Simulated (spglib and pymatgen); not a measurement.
Space group I4₁/a, origin choice 1 (No. 88); a = 5.7098 Å, b = 5.7098 Å, c = 9.4142 Å, α = 90.00°, β = 90.00°, γ = 90.00°

```json
[
 {"atom": "Ca", "site": "4a", "symmetry": "-4..", "x": "0.0000", "y": "0.0000", "z": "0.0000"},
 {"atom": "Cu", "site": "8d", "symmetry": "-1", "x": "0.2500", "y": "0.0000", "z": "0.3750"},
 {"atom": "O", "site": "16f", "symmetry": "1", "x": "0.2248", "y": "0.3572", "z": "0.0491"}
]
```

Q: List all atoms of the conventional cell.

A: 28 atoms, in fractional coordinates:

```json
[
 {"atom": "Ca", "x": "0.0000", "y": "0.0000", "z": "0.0000"},
 {"atom": "Ca", "x": "0.0000", "y": "0.5000", "z": "0.2500"},
 {"atom": "Ca", "x": "0.5000", "y": "0.0000", "z": "0.7500"},
 {"atom": "Ca", "x": "0.5000", "y": "0.5000", "z": "0.5000"},
 {"atom": "Cu", "x": "0.0000", "y": "0.2500", "z": "0.6250"},
 {"atom": "Cu", "x": "0.0000", "y": "0.7500", "z": "0.6250"},
 {"atom": "Cu", "x": "0.2500", "y": "0.0000", "z": "0.3750"},
 {"atom": "Cu", "x": "0.2500", "y": "0.5000", "z": "0.8750"},
 {"atom": "Cu", "x": "0.5000", "y": "0.2500", "z": "0.1250"},
 {"atom": "Cu", "x": "0.5000", "y": "0.7500", "z": "0.1250"},
 {"atom": "Cu", "x": "0.7500", "y": "0.0000", "z": "0.3750"},
 {"atom": "Cu", "x": "0.7500", "y": "0.5000", "z": "0.8750"},
 {"atom": "O", "x": "0.1428", "y": "0.2248", "z": "0.7991"},
 {"atom": "O", "x": "0.1428", "y": "0.7248", "z": "0.4509"},
 {"atom": "O", "x": "0.2248", "y": "0.3572", "z": "0.0491"},
 {"atom": "O", "x": "0.2248", "y": "0.8572", "z": "0.2009"},
 {"atom": "O", "x": "0.2752", "y": "0.1428", "z": "0.5491"},
 {"atom": "O", "x": "0.2752", "y": "0.6428", "z": "0.7009"},
 {"atom": "O", "x": "0.3572", "y": "0.2752", "z": "0.2991"},
 {"atom": "O", "x": "0.3572", "y": "0.7752", "z": "0.9509"},
 {"atom": "O", "x": "0.6428", "y": "0.2248", "z": "0.9509"},
 {"atom": "O", "x": "0.6428", "y": "0.7248", "z": "0.2991"},
 {"atom": "O", "x": "0.7248", "y": "0.3572", "z": "0.7009"},
 {"atom": "O", "x": "0.7248", "y": "0.8572", "z": "0.5491"},
 {"atom": "O", "x": "0.7752", "y": "0.1428", "z": "0.2009"},
 {"atom": "O", "x": "0.7752", "y": "0.6428", "z": "0.0491"},
 {"atom": "O", "x": "0.8572", "y": "0.2752", "z": "0.4509"},
 {"atom": "O", "x": "0.8572", "y": "0.7752", "z": "0.7991"}
]
```

Coordinates from mp-1047437 of the Materials Project (computed, not measured). Analysis: spglib and pymatgen, 0.01 Å.
